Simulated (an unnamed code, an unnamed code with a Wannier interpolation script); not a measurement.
## From a coarse GW mesh to bands everywhere: MoSO (2H monolayer (Janus))

Aim: the G0W0 bands of MoSO (2H monolayer (Janus)) along the symmetry lines, with the gap off the mesh.

Main program and level: unnamed code; PBE, Wannier functions and G0W0, plane waves, PAW.

### 1. The structure

The cell holds 3 atoms: 1 Mo, 1 O and 1 S. Cell: a = 3.000 Å, b = 3.000 Å, c = 28.800 Å, α = 90.0°, β = 90.0°, γ = 120.0°. Vacuum lies along c.

As a file:

```cif
data_structure
_symmetry_space_group_name_H-M 'P 1'
_symmetry_Int_Tables_number 1
_cell_length_a 3.0000
_cell_length_b 3.0000
_cell_length_c 28.8000
_cell_angle_alpha 90.000
_cell_angle_beta 90.000
_cell_angle_gamma 120.000
_cell_volume 224.48
loop_
_atom_site_label
_atom_site_type_symbol
_atom_site_fract_x
_atom_site_fract_y
_atom_site_fract_z
_atom_site_occupancy
Mo1 Mo 0.33333 0.66667 0.50833 1
O2 O 0.66667 0.33333 0.54822 1
S3 S 0.66667 0.33333 0.45178 1
```

The structure was relaxed with PBE. The structure was generated from a model, not taken from a measurement. The runs that relaxed it are not among those shown. The default PAW set here is soft_2. Its files were made with PBE. The Coulomb interaction is cut off across the vacuum.

### 2. PBE bands

The cheap functional maps the bands first; the places of the edges decide which points the dearer methods must see.

This step: DFT, PBE, plane waves, PAW.

File input.yaml:

```yaml
crystal:
  lattice:
    - [3.0000207014, 0.0, 0.0]
    - [-1.5000103507, 2.5980941393, 0.0]
    - [0.0, 0.0, 28.8]
  atoms:
    - { symbol: Mo, position: [0.3333333333, 0.6666666667, 0.5083344831] }
    - { symbol: O, position: [0.6666666667, 0.3333333333, 0.5482179955] }
    - { symbol: S, position: [0.6666666667, 0.3333333333, 0.4517820045] }
  periodic: [true, true, false]
kpoints:
  mp_grid: { grid: [12, 12, 1] }
  band_path:
    path:
      - [0, 0, 0]
      - [0.5, 0, 0]
      - [0.3333333333333, 0.3333333333333, 0]
      - [0, 0, 0]
    npoints: 10
hamiltonian:
  xc: pbe
scf:
  occupations: { method: fermi_dirac, width: 0.02 }
  n_extra_bands: 110
output:
  eigenvalues: true
  forces: true
  stress: true
  fatbands: true
  write_density: true
  write_potential: true
  elf: true
  volumetric_format: npy
```

Command:

```bash
> dft run input.yaml --threads 4 --pin off --max-ram 18432MiB --backend cpu --events-out ev --progress --plain --runs-dir out
```

Numbers of over 12 decimals in the logs are rounded to 6 here.

The program printed:

```text
scf.n_extra_bands = 110 over 13 filled bands (N_el = 26.0): the run solves 123 bands
Engine: dft, aarch64-unknown-linux-gnu
Pseudopotentials: kind: paw
Pseudopotential: Mo, paw, valence charge 14, recommended cutoff 420 eV (normal), Mo.paw
Pseudopotential: O, paw, valence charge 6, recommended cutoff 420 eV (normal), O.paw
Pseudopotential: S, paw, valence charge 6, recommended cutoff 420 eV (normal), S.paw
Functional definition: PBE
  parameter kappa = 0.804
  parameter beta = 0.066725
  exchange = pbe_x(kappa = kappa, mu = beta*pi^2/3)
  correlation = pbe_c(beta = beta)
Crystal: 3 atoms, lattice volume = 224.477 Å³
Basis set: ecut = 420 eV, 4249 PW (Γ), exchange–correlation on 48×48×400 points (8 copies of the dense FFT grid, shifted against one another)
Bands: 123, of which v1, the nominal top of the filled ones, is band 13 counted from 1 (12 counted from 0)
Symmetry: 6 space group operations
Space group: P3m1 (ITA 156), of the structure as read, at distance tolerance 6.1e-5 Å
k-points: 19 of 144 (time reversal used)
Non-local potential: Mo, projectors of the file, l = 0: 3, l = 1: 2, l = 2: 2, l = 3: 1
Non-local potential: O, projectors of the file, l = 0: 2, l = 1: 2, l = 2: 1
Non-local potential: S, projectors of the file, l = 0: 2, l = 1: 2, l = 2: 2
PAW form: soft (Blöchl's): semilocal exchange-correlation on the pseudo side does not see the compensation charge
PAW one-centre angular grid: Mo, 590 points (default); XC on 64 Gauss nodes
PAW one-centre angular grid: O, 110 points (default); XC on 64 Gauss nodes
PAW one-centre angular grid: S, 110 points (default); XC on 64 Gauss nodes
Initial density: superposition of atomic densities (neutral atoms: chi_scale 0, normalization atom), corrected by the library's trained network
Initial wavefunctions: pseudopotential atomic-orbital guess
Functional: x = pbe(κ = 0.804, μ = 0.219515), c = pbe(β = 0.066725)
SCF iter   1: F=—  HF=-6426.955712 eV  |F-HF|=—  |Δ(HF+E_count)|=         —  Δρ=4.77e-3  dr2=5.12e-2  ethr=1.77e-3  ⟨swp⟩=9.4  Hψ=15260  notcnv=0  defer=1642
preconditioner: auto → none  [insulator: Δε(μ)=1.064 eV  Ē_g=32.116 eV  σ=0.020 eV  W_gap=1.00  n_scr=16 (ndim 8)  ℏωp=10.5 eV  f_vac=0.786  D(μ)=0.00/eV (n_scr^D=0)  ε∞_Penn≈1.1]
SCF iter   2: F=—  HF=-6426.980463 eV  |F-HF|=—  |Δ(HF+E_count)|=   2.48e-2  Δρ=5.93e-3  dr2=2.74e-1  ethr=1.97e-4  ⟨swp⟩=3.7  Hψ=3006  notcnv=0  defer=2009  recentre
SCF iter   3: F=—  HF=-6426.954480 eV  |F-HF|=—  |Δ(HF+E_count)|=   2.60e-2  Δρ=3.42e-3  dr2=4.88e-2  ethr=1.97e-4  ⟨swp⟩=3.4  Hψ=759  notcnv=0  defer=2009
SCF iter   4: F=—  HF=-6426.952727 eV  |F-HF|=—  |Δ(HF+E_count)|=   1.75e-3  Δρ=1.57e-3  dr2=5.03e-3  ethr=1.88e-4  ⟨swp⟩=1.9  Hψ=2636  notcnv=0  defer=2010
SCF iter   5: F=—  HF=-6426.953732 eV  |F-HF|=—  |Δ(HF+E_count)|=   1.01e-3  Δρ=6.45e-4  dr2=4.43e-4  ethr=1.94e-5  ⟨swp⟩=3.1  Hψ=776  notcnv=0  defer=2012
SCF iter   6: F=—  HF=-6426.954055 eV  |F-HF|=—  |Δ(HF+E_count)|=   3.23e-4  Δρ=1.69e-4  dr2=5.77e-5  ethr=1.70e-6  ⟨swp⟩=3.2  Hψ=679  notcnv=0  defer=2012
SCF iter   7: F=—  HF=-6426.954052 eV  |F-HF|=—  |Δ(HF+E_count)|=   2.65e-6  Δρ=5.32e-5  dr2=6.95e-6  ethr=2.22e-7  ⟨swp⟩=3.3  Hψ=650  notcnv=0  defer=2012
SCF iter   8: F=—  HF=-6426.954056 eV  |F-HF|=—  |Δ(HF+E_count)|=   3.46e-6  Δρ=1.74e-5  dr2=5.49e-7  ethr=2.67e-8  ⟨swp⟩=2.7  Hψ=610  notcnv=0  defer=2012
SCF iter   9: F=-6426.954056 eV  HF=-6426.954056 eV  |F-HF|=2.22e-8  |Δ(HF+E_count)|=   2.99e-7  Δρ=3.95e-6  dr2=4.71e-8  ethr=3.85e-10  ⟨swp⟩=37.9  Hψ=41263  notcnv=0
SCF 1 converged in 9 iterations: F = -6426.954056 eV  dr2 = 4.71e-8
[...]
NSCF: frozen V_eff on 31 k-points
SCF converged after 9 iterations
Free energy (F): -6426.954056 eV
Harris-Foulkes:  -6426.954056 eV  (|F-HF|=2.22e-8)
Internal energy: -6426.954056 eV  (E = F + TS)
E sigma→0 (E₀):  -6426.954056 eV
Fermi energy:    -5.260557 eV
--- Per-component energies (eV) ---
  E_band       = -610.380566
  E_kinetic    = 722.102825
  E_local      = -48316.597115  (includes V_loc(G=0)·N_el)
  E_nonlocal   = 217.784309
  E_hartree    = 23680.010039
  E_xc         = -354.473757
  E_vxc        = -410.737599  (∫ρ·V_xc dr)
  E_paw        = -3958.429081  (= ΣΔE_a)
  E_vpaw       = -182.976609  (= ΣTr[D̂ρ^β])
  E_aug_tail   = 0.002451  (compensation charges beyond the density's cutoff)
  E_ewald      = 21582.646272
  E_smearing   = -0.000000  (= −TS)
  E_closure    = -0.000000  (closes the sum)
  Σ components = -6426.954056   (vs F -6426.954056, Δ=0.00e0)
--- Forces (eV/Å), atoms counted from 1 ---
  atom   1  Mo     0.00000000    -0.00000000    -0.00038411
  atom   2  O      0.00000000    -0.00000000     0.00040209
  atom   3  S      0.00000000    -0.00000000    -0.00005387
  max |Σ_I F_I| component: 3.59e-5 eV/Å
--- 2D stress c σ (N/m, compression-positive) ---
       -0.000104       0.000000       0.000000
        0.000000      -0.000104       0.000000
        0.000000       0.000000       0.000000
  P = ½ c Tr σ = -0.0001 N/m
--- Band table (eV; the first three rows and the last of 19) ---
  k-point 0: bands = [... 9 lower, -9.0328, -8.0063, -8.0063, -5.7975, -3.7569, -3.7569, -3.1670, -3.1670, ... 106 higher]
  k-point 1: bands = [... 9 lower, -9.0717, -8.1455, -8.1104, -5.9239, -3.8120, -3.7114, -3.3940, -3.1103, ... 106 higher]
  k-point 2: bands = [... 9 lower, -9.4240, -8.3364, -8.2993, -6.3454, -4.0075, -3.7573, -3.4932, -2.8124, ... 106 higher]
  k-point 18: bands = [... 9 lower, -10.5553, -9.6030, -8.8161, -6.8372, -4.7100, -3.0242, -2.5171, -1.8236, ... 106 higher]
  ° read free of the cell's end (the report's vacuum.weakly_bound_levels)
```

The job ended after 74 s (4 threads of Arm Neoverse V1, shared host; peak memory 1.2 GiB; 4.8 min of CPU time).

This step gave:

```
filled bands         : 13
gap                  : 1.087 eV
valence top at       : Γ
conduction bottom at : K
least direct gap     : 2.041 eV
```

The gap is indirect, with the least direct gap 0.95 eV higher.

ELF in the ca plane at fractional y = 0.333, with atoms of O and S within 0.2 Å of it. It is the smooth field of the valence electrons, not physical close to the nuclei.

Values, 5 rows by 16 columns, each cell a mean:
```
0.00 0.00 0.00 0.11 0.67 0.80 0.69 0.23 0.70 0.61 0.09 0.00 0.00 0.00 0.00 0.00
0.00 0.00 0.00 0.22 0.84 0.58 0.50 0.32 0.61 0.77 0.16 0.00 0.00 0.00 0.00 0.00
0.00 0.00 0.00 0.11 0.67 0.79 0.68 0.23 0.69 0.61 0.09 0.00 0.00 0.00 0.00 0.00
0.00 0.00 0.00 0.01 0.15 0.41 0.35 0.31 0.21 0.13 0.01 0.00 0.00 0.00 0.00 0.00
0.00 0.00 0.00 0.01 0.13 0.39 0.33 0.31 0.19 0.11 0.01 0.00 0.00 0.00 0.00 0.00
```
Columns run along c (16.0 Å, from fractional 0.25 to 0.81 of the cell), rows up along a (3.0 Å). Atoms in or near the plane, at fractional coordinates: O at (0.55, 0.67), S at (0.45, 0.67).

Electrostatic potential energy in the ca plane at fractional y = 0.333, with atoms of O and S within 0.2 Å of it. With pseudopotentials it is smooth inside the atoms' cores, unlike the true potential.

Ten even steps from '0' (-42 eV) to '9' (1 eV), each cell a mean:
```
99999999999999999863257767767999999999999999
99999999999999999720006787200699999999999999
99999999999999999601105787100599999999999999
99999999999999999720016777301799999999999999
99999999999999999864357666778999999999999999
99999999999999999988877534689999999999999999
99999999999999999998886423689999999999999999
99999999999999999987777545789999999999999999
```
Columns run along c (16.0 Å, from fractional 0.20 to 0.76 of the cell; values clipped at the 3rd and 97th percentile), rows up along a (3.0 Å). Atoms in or near the plane, at fractional coordinates: O at (0.55, 0.67), S at (0.45, 0.67).

### 3. Wannier functions (Mo:4d O:2p S:3p) on 24×24×1

Localised functions give a small Hamiltonian that interpolates between mesh points at no cost.

This step: maximally localised Wannier functions, PBE, plane waves, PAW.

input.yaml, the sections that differ from step 2:

```yaml
kpoints:
  mp_grid: { grid: [12, 12, 1] }
scf:
  occupations: { method: fixed }
  n_extra_bands: 110
output:
  wannier:
    kmesh: [24, 24, 1]
    projections:
      - { species: Mo, l: d, shell: 4 }
      - { species: O, l: p, shell: 2 }
      - { species: S, l: p, shell: 3 }
    minimise: true
    write_hr: true
    seedname: w
    conv_tol: 1.0e-07
    max_iter: 4000
    disentanglement:
      window: [-12.92, -0.21]
      frozen_window: [-12.92, -3.21]
      conv_tol: 1.0e-08
# crystal, hamiltonian: as in step 2
```

The program printed:

```text
[...]
Crystal: 3 atoms, lattice volume = 224.477 Å³
Basis set: ecut = 420 eV, 4249 PW (Γ)
Bands: 123, of which v1, the nominal top of the filled ones, is band 13 counted from 1 (12 counted from 0)
Symmetry: 6 space group operations
[...]
k-points: 19 of 144 (time reversal used)
[...]
SCF iter   1: F=—  HF=-6426.955747 eV  |F-HF|=—  |Δ(HF+E_count)|=         —  Δρ=4.77e-3  dr2=5.22e-2  ethr=1.77e-3  ⟨swp⟩=6.6  Hψ=8673  notcnv=0  defer=2052
[...]
SCF iter   9: F=-6426.954067 eV  HF=-6426.954067 eV  |F-HF|=2.62e-9  |Δ(HF+E_count)|=   1.85e-7  Δρ=3.61e-6  dr2=2.21e-8  ethr=3.85e-10  ⟨swp⟩=28.6  Hψ=41840  notcnv=0
SCF 1 converged in 9 iterations: F = -6426.954067 eV  dr2 = 2.21e-8
[...]
NSCF: frozen V_eff on 63 k-points
the Wannier pass solved 63 of the 576 points of its mesh, and has the states at the others by symmetry: states obtained by the crystal's operations at points that were solved too leave a residual of 7.22e-13 eV (read by the count's bands and the next), within 5.56e-6 eV
SCF converged after 9 iterations
Free energy (F): -6426.954067 eV
[...]
Internal energy: -6426.954067 eV  (E = F + TS)
E sigma→0 (E₀):  -6426.954067 eV
Fermi energy:    -5.797448 eV
[...]
--- Band table (eV; the first three rows and the last of 19) ---
  k-point 0: bands = [... 9 lower, -9.0328, -8.0063, -8.0063, -5.7974, -3.7569, -3.7569, -3.1670, -3.1670, ... 106 higher]
  k-point 1: bands = [... 9 lower, -9.0717, -8.1456, -8.1105, -5.9239, -3.8120, -3.7115, -3.3940, -3.1103, ... 106 higher]
  k-point 2: bands = [... 9 lower, -9.4240, -8.3364, -8.2994, -6.3454, -4.0075, -3.7573, -3.4932, -2.8124, ... 106 higher]
  k-point 18: bands = [... 9 lower, -10.5553, -9.6030, -8.8161, -6.8373, -4.7100, -3.0242, -2.5171, -1.8236, ... 106 higher]
  ° read free of the cell's end (the report's vacuum.weakly_bound_levels)
  °? not known for the slab's own: over its row's bound_up_to_ev there, or no deeper under its free states than its continued_xc_part_ev in size
Wannier search: line search 1 of at most 4000: gauge-dependent spread (as the search counts it) 0.7857092 Å², largest recent change 3.7e-1 Å² and fall left 5.1e-5 Å² against conv_tol 1.0e-7 Å², 0 stops escaped
```

Elapsed: 2.3 min, on 4 threads; peak memory 5.5 GiB.

This step gave:

```
gauge-invariant spread     : 14.14 Å²
diagonal spread            : 0.01483 Å²
off-diagonal spread        : 0.7421 Å²
total spread               : 14.90 Å²
least projectability       : 0.5382
localisation steps         : 54
disentanglement steps      : 28
r.m.s. interpolation error : 2.66e-5 eV
r.m.s. error near the gap  : 3.03e-5 eV
```

Near the gap the model misses directly solved bands by 0.0 meV r.m.s. and by 0 meV at most in the window tested. This tests the starting bands, not the corrections carried with them.

Wannier functions, by row:

```tsv
function	x (Å)	y (Å)	z (Å)	spread (Å²)	nearest atom	distance (Å)
1	0.111	1.784	14.56	1.397	Mo1	0.144
2	-0.029	1.695	14.52	1.634	Mo1	0.126
3	0.018	1.776	14.52	1.634	Mo1	0.126
4	0.011	1.61	14.56	1.397	Mo1	0.144
5	-0.111	1.796	14.56	1.4	Mo1	0.153
6	1.492	0.871	15.84	0.794	O2	0.048
7	1.512	0.878	15.73	0.832	O2	0.056
8	1.496	0.849	15.73	0.832	O2	0.056
9	1.42	0.82	12.97	1.66	S3	0.1
10	1.579	0.819	12.97	1.659	S3	0.099
11	1.501	0.958	12.97	1.66	S3	0.1
```

Frozen up to 2.59 eV; above it the model need not follow the bands. Electronic bands along the path, in eV, zero at the valence-band top:

```tsv
point	band 10	band 11	band 12	band 13	band 14	band 15	band 16	band 17
Γ	-3.24	-2.21	-2.21	0.00	2.04	2.04	2.63	2.63
halfway	-4.29	-2.66	-2.55	-1.10	1.66	1.94	2.59	3.41
M	-4.85	-2.81	-2.15	-1.12	1.94	2.12	3.20	3.97
halfway	-4.26	-3.33	-2.85	-1.04	1.51	2.53	3.38	3.60
K	-4.76	-3.81	-3.02	-1.04	1.09	2.77	3.28	3.97
halfway	-4.11	-3.17	-2.45	-1.19	1.52	2.12	2.48	3.62
Γ	-3.24	-2.21	-2.21	0.00	2.04	2.04	2.63	2.63
```

The same for Kohn-Sham, solved directly:

```tsv
point	band 10	band 11	band 12	band 13	band 14	band 15	band 16	band 17
Γ	-3.24	-2.21	-2.21	0.00	2.04	2.04	2.63	2.63
M	-4.85	-2.81	-2.15	-1.12	1.94	2.12	3.20	3.97
K	-4.76	-3.81	-3.02	-1.04	1.09	2.77	3.28	3.97
Γ	-3.24	-2.21	-2.21	0.00	2.04	2.04	2.63	2.63
```

### 4. G0W0 at every point of the mesh: 12×12×1 mesh, 364 empty bands, screening to 80 eV

G0W0 replaces the xc potential by the self-energy, built once from these orbitals. Only a window of levels is corrected, while the sums run over the empty bands that the input names.

This step: G0W0 on PBE, plane waves, PAW.

input.yaml, the sections that differ from step 3:

```yaml
scf:
  occupations: { method: fixed }
gw:
  n_empty_bands: 364
  ecut_chi: 80.0
  qp_bands: [v7, c4]
  screening: { model: contour_deformation }
# crystal, kpoints, hamiltonian: as in step 3
# output: removed
```

The program printed:

```text
[...]
Crystal: 3 atoms, lattice volume = 224.477 Å³
Basis set: ecut = 420 eV, 4249 PW (Γ)
Bands: 17, of which v1, the nominal top of the filled ones, is band 13 counted from 1 (12 counted from 0)
Symmetry: 6 space group operations
[...]
k-points: 19 of 144 (time reversal used)
[...]
SCF iter   1: F=—  HF=-6426.955540 eV  |F-HF|=—  |Δ(HF+E_count)|=         —  Δρ=4.76e-3  dr2=5.03e-2  ethr=1.77e-3  ⟨swp⟩=7.9  Hψ=2318  notcnv=0  defer=38
[...]
SCF iter   9: F=-6426.954067 eV  HF=-6426.954067 eV  |F-HF|=3.58e-9  |Δ(HF+E_count)|=   9.00e-8  Δρ=4.04e-6  dr2=1.41e-8  ethr=3.85e-10  ⟨swp⟩=9.5  Hψ=2150  notcnv=0
SCF 1 converged in 9 iterations: F = -6426.954067 eV  dr2 = 1.41e-8
[...]
G₀W₀ screening: q 1/19
[... further progress lines ...]
SCF converged after 9 iterations
Free energy (F): -6426.954067 eV
[...]
Internal energy: -6426.954067 eV  (E = F + TS)
E sigma→0 (E₀):  -6426.954067 eV
Fermi energy:    -5.797641 eV
[...]
--- Band table (eV; the first three rows and the last of 19) ---
  k-point 0: bands = [... 9 lower, -9.0330, -8.0065, -8.0065, -5.7976, -3.7571, -3.7571, -3.1672, -3.1672]
  k-point 1: bands = [... 9 lower, -9.0719, -8.1457, -8.1107, -5.9241, -3.8122, -3.7117, -3.3942, -3.1105]
  k-point 2: bands = [... 9 lower, -9.4242, -8.3366, -8.2996, -6.3456, -4.0076, -3.7575, -3.4934, -2.8126]
  k-point 18: bands = [... 9 lower, -10.5555, -9.6032, -8.8163, -6.8375, -4.7102, -3.0244, -2.5173, -1.8238]
--- G₀W₀: contour deformation, 7 samples at zero and on the imaginary axis and 6 off it, 144 q-points, 364 empty bands' worth ---
  eigenvalues of the whole cell's RPA ε∞ on this k-mesh (on a slab, of 1 + 4πα/V) = 1.1440, 3.5891, 3.5891; static W/v taken at q = 0 is 0.509360
  bands read: the sum over 377 bands ends inside a degenerate multiplet in 1 slot, whose members it reads at an even weight; the widest, k=0: bands 377 to 378 (counted from 1) at 1/2 each
  `?` marks the rows in doubt; gw_qp.tsv's column doubts and the gw_qp event give each row's grounds
    ik  band        ε_KS         Σx   Σc(E_QP)       V_xc       Z   E_QP_lin       E_QP  E_QP is
     0     7    -12.5104   -21.8491     5.2315   -16.4441  0.5902   -12.6835   -12.6839  root ?
     0     8    -10.7238   -24.4618     4.4759   -19.9536  0.6809   -10.7561   -10.7561  root
     0     9    -10.7238   -24.4618     4.4759   -19.9536  0.6809   -10.7561   -10.7561  root
     0    10     -9.0330   -20.0020     3.4852   -16.1107  0.6918    -9.4489    -9.4389  root
     0    11     -8.0065   -21.0830     1.7397   -19.2561  0.7134    -8.0938    -8.0936  root
     0    12     -8.0065   -21.0830     1.7397   -19.2561  0.7134    -8.0938    -8.0936  root
     0    13     -5.7976   -21.3039     1.3499   -19.9943  0.7110    -5.7574    -5.7574  root
     0    14     -3.7571   -16.7117    -4.0465   -21.7045  0.7093    -2.7810    -2.8108  root
     0    15     -3.7571   -16.7117    -4.0465   -21.7045  0.7093    -2.7810    -2.8108  root
     0    16     -3.1672   -14.1661    -4.2237   -19.1589  0.7037    -2.3727    -2.3981  root
     0    17     -3.1672   -14.1661    -4.2237   -19.1589  0.7037    -2.3727    -2.3981  root
     1     7    -12.3944   -21.8385     5.1471   -16.5050  0.5927   -12.5817   -12.5807  root ?
     1     8    -10.8729   -24.1472     4.5234   -19.5625  0.6711   -10.9345   -10.9342  root
     1     9    -10.6569   -24.5670     4.4997   -20.0361  0.6754   -10.6882   -10.6881  root
     1    10     -9.0719   -20.4461     3.3734   -16.7321  0.6873    -9.4193    -9.4124  root
     1    11     -8.1457   -20.6470     2.0550   -18.4165  0.7128    -8.3222    -8.3212  root
[...]
18    13     -6.8375   -20.1791     0.7401   -19.4614  0.7204    -6.8151    -6.8151  root
    18    14     -4.7102   -16.6081    -3.6689   -21.1118  0.7158    -3.8558    -3.8754  root
    18    15     -3.0244   -14.0562    -4.5093   -19.4429  0.7077    -2.1164    -2.1470  root
    18    16     -2.5173   -17.0662    -5.1521   -23.1123  0.6655    -1.5813    -1.6233  root
    18    17     -1.8238   -15.3636    -5.6512   -21.8546  0.6685    -0.9544    -0.9840  root
```

Elapsed: 42 min, on 4 threads; peak memory 2.7 GiB.

This step gave:

| Property | Result |
| --- | --- |
| bands summed | 377 |
| plane waves in the screening matrix | 355 |
| q-points in the mesh | 144 |
| G0W0 gap on the mesh | 1.882 eV |
| k of the valence top | 0, 0, 0 |
| k of the conduction bottom | 0.3333, 0.3333, 0 |
| starting gap on the mesh | 1.087 eV |
| Z at the valence top | 0.7110 |
| Z at the conduction bottom | 0.7158 |
| least direct G0W0 gap on the computed points | 2.940 eV |

The gap on the mesh goes from 1.09 eV to 1.88 eV, a correction of +0.79 eV. Between the two edge states, bare exchange in place of the xc potential would open the gap by 5.81 eV, and correlation takes back 5.02 eV.

(Part 1 of 2 ends here.)

[Paths, hosts, dates, memory and timing lines, banners, echoed tables and standing remarks are left out of the program output.]

[Logs are printed without paths, hosts, clocks, repeated set-up lines and the standing remarks that a program may print on its own settings, such as how far it seeks lower states.]

[Runs of the session that timed out or met a known fault of the program may be left out.]

[Hosts, paths, dates, database ids (printed as entryN), source tags and the programs' standing remarks are cut or masked in the printed files.]
